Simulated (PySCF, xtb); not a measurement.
CH4GeO2, SMILES O=[CH][GeH2][OH].

xtb with GFN2-xTB at its own geometry gives an orbital gap of 2.69 eV and a dipole moment of 1.00 D.

Geometry optimised at B3LYP-D3(BJ)/def2-SVP. The structure was generated by enumeration, and PubChem lists no compound with its InChIKey, so it may never have been made. Other conformers were not sampled.

Task: What does PBE/def2-TZVP in PySCF give? (Estimate from the structure and the level; the computed values follow.)

Result: gap 2.81 eV (levels -5.66 and -2.86 eV), dipole 1.68 D.
